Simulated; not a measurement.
# Se on Rh(111): change of the work function, part 3 of 3

How does Se on the fcc site change the work function of Rh(111) as the layer fills?

Plane-wave DFT, PBE, built-in PAW.

So far, work function, upper face (eV): step 2 (the clean slab) 5.17; step 3 (17 atoms, coverage 0.25 ML, cell 2x2) 4.85.

## 4. Adsorbate added, k-mesh 12×12×1, coverage 1 ML

System of this step: Se/Rh(111). The cell holds 5 atoms: 4 Rh and 1 Se. Cell: a = 2.687 Å, b = 2.687 Å, c = 26.782 Å, α = 90.0°, β = 90.0°, γ = 60.0°. Vacuum lies along c.

Another coverage, to see how the dipoles act on each other as their distance changes.

Contents of input.yaml:

```yaml
crystal:
  lattice:
    - [2.6870057685, 0.0, 0.0]
    - [1.3435028843, 2.3270152556, 0.0]
    - [0.0, 0.0, 26.7819262511]
  atoms:
    - { symbol: Rh, position: [0.0, 0.0, 0.3360475238] }
    - { symbol: Rh, position: [0.3333333333, 0.3333333333, 0.4179658669] }
    - { symbol: Rh, position: [0.6666666667, 0.6666666667, 0.4997432943] }
    - { symbol: Rh, position: [0.0, 0.0, 0.581504494] }
    - { symbol: Se, position: [0.3333333333, 0.3333333333, 0.6639524762] }
kpoints:
  mp_grid: { grid: [12, 12, 1] }
hamiltonian:
  xc: pbe
scf:
  occupations: { method: fermi_dirac, width: 0.1 }
  convergence: { dr2_threshold: 1.0e-08 }
efield:
  axis: 3
  dipole_correction: true
  ramp_position: 0.97
  ramp_width: 0.06
relax:
  f_tol: 0.02
  max_steps: 60
  constraints: [{ sites: [0, 1] }]
output:
  write_potential: true
  write_density: true
  volumetric_format: npy
```

Started as:

```sh
$ dft run input.yaml --threads 4 --pin off --max-ram 6144MiB --backend cpu --events-out ev --progress --plain --runs-dir out
```

Numbers of over 12 decimals in the logs are rounded to 6 here.

Output:

```text
[...]
Crystal: 5 atoms, lattice volume = 167.459 Å³
Basis set: ecut = 420 eV, 3323 PW (Γ), exchange–correlation on 36×36×360 points (8 copies of the dense FFT grid, shifted against one another)
Bands: 51, of which v1, the nominal top of the filled ones, is band 42 counted from 1 (41 counted from 0)
Symmetry: 6 space group operations
[...]
k-points: 19 of 144 (time reversal used)
[...]
SCF iter   1: F=—  HF=-31079.513748 eV  |F-HF|=—  |Δ(HF+E_count)|=         —  Δρ=3.45e-2  dr2=4.38e1  ethr=1.77e-3  p=0.085 e·Å  D=9.23e-2 V/Å  ΔV_dip=-2.47 eV  dr2_dipole=1.93e1  V_vac-E_F(+/−)=2.80/5.27 eV  ⟨swp⟩=9.4  Hψ=4597  notcnv=0  defer=5
[...]
SCF iter  10: F=-31079.141065 eV  HF=-31079.141065 eV  |F-HF|=7.25e-8  |Δ(HF+E_count)|=   3.72e-8  Δρ=1.04e-6  dr2=1.51e-9  ethr=1.19e-11  p=0.046 e·Å  D=5.01e-2 V/Å  ΔV_dip=-1.34 eV  dr2_dipole=1.57e-10  V_vac-E_F(+/−)=3.78/5.13 eV  ⟨swp⟩=8.6  Hψ=7307  notcnv=0
SCF 1 converged in 10 iterations: F = -31079.141065 eV  dr2 = 1.51e-9
[...]
relax step   1: F+E_penalty+E_count = -31079.14106475 eV  Δ(F+E_penalty+E_count) = +0.000e0 eV  max|allowed force component| = 8.260e-1 eV/Å  Δτ_max = 0.0000 Å  (10 SCF iters, accepted)
[...]
SCF iter   9: F=-31079.184549 eV  HF=-31079.184549 eV  |F-HF|=6.60e-9  |Δ(HF+E_count)|=   2.40e-8  Δρ=9.07e-7  dr2=1.36e-9  ethr=4.57e-12  p=0.049 e·Å  D=5.27e-2 V/Å  ΔV_dip=-1.41 eV  dr2_dipole=1.25e-10  V_vac-E_F(+/−)=3.71/5.12 eV  ⟨swp⟩=9.6  Hψ=6601  notcnv=0
SCF 2 converged in 9 iterations: F = -31079.184549 eV  dr2 = 1.36e-9
relax step   2: F+E_penalty+E_count = -31079.18454904 eV  Δ(F+E_penalty+E_count) = -4.348e-2 eV  max|allowed force component| = 2.057e-1 eV/Å  Δτ_max = 0.1106 Å  (9 SCF iters, accepted)
SCF iter   1: F=—  HF=-31079.189987 eV  |F-HF|=—  |Δ(HF+E_count)|=         —  Δρ=3.56e-3  dr2=9.57e-2  ethr=5.20e-4  p=0.049 e·Å  D=5.27e-2 V/Å  ΔV_dip=-1.41 eV  dr2_dipole=3.52e-2  V_vac-E_F(+/−)=3.70/5.12 eV  ⟨swp⟩=5.4  Hψ=2562  notcnv=0  defer=6
[...]
SCF iter   9: F=-31079.187260 eV  HF=-31079.187260 eV  |F-HF|=1.14e-8  |Δ(HF+E_count)|=   5.16e-8  Δρ=1.01e-6  dr2=4.71e-9  ethr=1.19e-11  p=0.050 e·Å  D=5.38e-2 V/Å  ΔV_dip=-1.44 eV  dr2_dipole=2.57e-10  V_vac-E_F(+/−)=3.67/5.12 eV  ⟨swp⟩=10.0  Hψ=7003  notcnv=0
SCF 3 converged in 9 iterations: F = -31079.187260 eV  dr2 = 4.71e-9
relax step   3: F+E_penalty+E_count = -31079.18725969 eV  Δ(F+E_penalty+E_count) = -2.711e-3 eV  max|allowed force component| = 1.714e-1 eV/Å  Δτ_max = 0.0870 Å  (9 SCF iters, accepted)
SCF iter   1: F=—  HF=-31079.190327 eV  |F-HF|=—  |Δ(HF+E_count)|=         —  Δρ=1.36e-3  dr2=1.01e-2  ethr=1.69e-4  p=0.050 e·Å  D=5.38e-2 V/Å  ΔV_dip=-1.44 eV  dr2_dipole=3.10e-3  V_vac-E_F(+/−)=3.68/5.12 eV  ⟨swp⟩=3.4  Hψ=1974  notcnv=0  defer=4
[...]
SCF iter   8: F=-31079.189842 eV  HF=-31079.189842 eV  |F-HF|=9.17e-9  |Δ(HF+E_count)|=   4.69e-8  Δρ=1.13e-6  dr2=7.13e-9  ethr=1.19e-11  p=0.049 e·Å  D=5.33e-2 V/Å  ΔV_dip=-1.43 eV  dr2_dipole=1.30e-10  V_vac-E_F(+/−)=3.69/5.12 eV  ⟨swp⟩=10.1  Hψ=6923  notcnv=0
SCF 4 converged in 8 iterations: F = -31079.189842 eV  dr2 = 7.13e-9
relax step   4: F+E_penalty+E_count = -31079.18984202 eV  Δ(F+E_penalty+E_count) = -2.582e-3 eV  max|allowed force component| = 5.389e-3 eV/Å  Δτ_max = 0.0340 Å  (8 SCF iters, accepted)
[...]
SCF converged after 8 iterations
Free energy (F): -31079.189842 eV
[...]
Internal energy: -31078.977260 eV  (E = F + TS)
E sigma→0 (E₀):  -31079.083551 eV
Entropy (-TS):   -0.212582 eV (-42.516 meV/atom)
Fermi energy:    6.372653 eV
Dipole field:    D = 0.053297 V/Å  (p = 0.049323 e·Å, saw-weighted, corrected)
Work function:   Φ+ = 3.6873 eV   Φ− = 5.1147 eV
[...]
--- Forces (eV/Å), atoms counted from 1 ---
  atom   1  Rh    -0.00000000    -0.00000000     0.09239045
  atom   2  Rh     0.00000000     0.00000000    -0.09595249
  atom   3  Rh     0.00000000     0.00000000    -0.00023502
  atom   4  Rh    -0.00000000    -0.00000000    -0.00157823
  atom   5  Se    -0.00000000    -0.00000000     0.00538856
  max |Σ_I F_I| component: 1.33e-5 eV/Å
--- Band table (eV; the first three rows and the last of 19) ---
  k-point 0: bands = [... 38 lower, 5.2928, 5.2928, 5.4577, 5.4577, 6.0503, 6.0503, 6.7377, 6.7377, ... 5 higher]
  k-point 1: bands = [... 38 lower, 5.1019, 5.1319, 5.4739, 5.5035, 5.7725, 6.0569, 6.6467, 6.7487, ... 5 higher]
  k-point 2: bands = [... 38 lower, 4.6741, 4.9546, 5.0520, 5.4613, 5.8406, 6.0524, 6.7725, 7.3145, ... 5 higher]
  k-point 18: bands = [... 38 lower, 5.0010, 5.3019, 6.0287, 6.4411, 6.5177, 6.5786, 7.6362, 12.7335, ... 5 higher]
--- Relaxed structure (4 steps of the walk, 4 accepted, 0 SCFs on fresh bases) ---
  F+E_penalty+E_count = -31079.18984202 eV   max|allowed force component| = 5.389e-3 eV/Å
  atoms:
[...]
- { symbol: Rh, position: [0.333333, 0.333333, 0.417966] }
    - { symbol: Rh, position: [0.666667, 0.666667, 0.500212] }
[...]
- { symbol: Se, position: [0.333333, 0.333333, 0.662820] }
```

The job ended after 21 s (4 threads of Arm Neoverse V1, shared host; peak memory 0.54 GiB).

Step by step:

```
step  energy less that of the first step (eV)  largest force component (eV/Å)
   1                                   0.0000                          0.8260
   2                                  -0.0435                          0.2057
   3                                  -0.0462                          0.1714
   4                                  -0.0488                          0.0054
```

The run keeps the 6 symmetry operations that it works with, so distortions that break them were not tested.

The atoms that moved most (Å):

```
atom     dx     dy      dz  length
 Rh4  0.000  0.000   0.101   0.101
 Se5  0.000  0.000  -0.030   0.030
 Rh3  0.000  0.000   0.013   0.013
```

Final coordinates:

```xyz
5
Lattice="2.6870 0.0000 0.0000 1.3435 2.3270 0.0000 0.0000 0.0000 26.7819" Properties=species:S:1:pos:R:3
Rh    0.0000    0.0000    9.0000
Rh    1.3435    0.7757   11.1939
Rh    2.6870    1.5513   13.3966
Rh    0.0000    0.0000   15.6748
Se    1.3435    0.7757   17.7516
```

Numbers from this step:

```yaml
energy_at_zero_smearing: -31079.0836 eV
work_function_upper_face: 3.687 eV
work_function_lower_face: 5.115 eV
dipole_along_the_normal: 0.04932 e·Å
step_between_the_vacuum_levels: -1.427 eV
```

Running mean over 2.194 Å of the planar mean; the ramp of the sawtooth is left out. The electron's electrostatic potential energy less the Fermi level by z:

```
z (Å)  electron's electrostatic potential energy less the Fermi level (eV)
  3.5                                                                 5.11
  4.0                                                                 5.11
  4.5                                                                 5.11
  5.0                                                                 5.11
  5.5                                                                 5.10
  6.0                                                                 5.05
  6.5                                                                 4.85
  7.0                                                                 4.13
  7.5                                                                0.921
  8.0                                                                -5.60
  8.5                                                                -11.1
  9.0                                                                -12.7
  9.5                                                                -13.0
 10.0                                                                -13.1
 10.5                                                                -13.1
 11.0                                                                -13.2
 11.5                                                                -13.2
 12.0                                                                -13.1
 12.5                                                                -13.1
 13.0                                                                -13.1
 13.5                                                                -13.1
 14.0                                                                -12.5
 14.5                                                                -12.1
 15.0                                                                -12.5
 15.5                                                                -13.3
 16.0                                                                -14.1
 16.5                                                                -13.1
 17.0                                                                -9.70
 17.5                                                                -7.65
 18.0                                                                -6.64
 18.5                                                                -4.13
 19.0                                                               -0.936
 19.5                                                                 1.97
 20.0                                                                 3.32
 20.5                                                                 3.61
 21.0                                                                 3.67
 21.5                                                                 3.68
 22.0                                                                 3.69
 22.5                                                                 3.69
 23.0                                                                 3.69
 23.5                                                                 3.69
```

The relaxation took 4 steps and lowered the energy by 0.049 eV; the largest force on the free atoms ends at 0.0054 eV/Å.

The covered face has 3.69 eV, -1.48 eV against the clean one; the bare back face has moved by -0.05 eV, a measure of how thin the slab is.

## 5. Work function against coverage

This step: plane-wave DFT, PBE, built-in PAW; work function against coverage.

The runs are now put side by side.

Numbers from this step:

```yaml
work_function_of_the_clean_face: 5.167 eV
largest_change_of_the_work_function: -1.480 eV
```

The work function of the covered face by coverage:

```
coverage (adsorbates/nm²)  work function of the covered face (eV)
                     0.00                                    5.17
                     4.00                                    4.85
                    15.99                                    3.69
```

The dipole per adsorbate comes from the change of the cell's dipole. Coverage, by row:

```
coverage (1/nm²)  coverage (ML)  work function (eV)  change (eV)  dipole per adsorbate, positive end outwards (debye)  mean height of the added atoms over the highest substrate atom (Å)
           3.998           0.25               4.852      -0.3155                                                0.206                                                               1.822
           15.99              1               3.687        -1.48                                                0.237                                                               2.077
```

## 6. What came out

```json
{
  "work function of the clean face": "5.17 eV",
  "work function at 0.25 ML": "4.85 eV",
  "work function at 1 ML": "3.69 eV",
  "dipole per adsorbate at 0.25 ML, positive end outwards": "0.21 D"
}
```

Se lowers the work function of Rh(111) at the lowest coverage, by 0.32 eV: the adsorbate layer has its positive end outwards. An electronegative adsorbate that lowers the work function shows that charge transfer alone doesn't fix the sign: the pushed-back electron tail of the metal and the adsorbate's own polarisation count too. At the highest coverage the adsorbates are pressed to about 2.7 Å, closer than unbonded atoms of this kind usually come, so a real layer may not reach it. The slab has 4 layers, at the tabulated experimental lattice constant, one starting site was run, and quantum-size effects of a slab this thin can reach one or two tenths of an eV.

[Logs are printed without paths, hosts, clocks, repeated set-up lines and the standing remarks that a program may print on its own settings, such as how far it seeks lower states.]

[Hosts, paths, dates, database ids (printed as entryN), source tags and the programs' standing remarks are cut or masked in the printed files.]

[Maps of the electrostatic potential energy from the program leave out the sawtooth potential of an applied field or a dipole correction, so their vacuum need not be flat; planar profiles and work functions include it.]
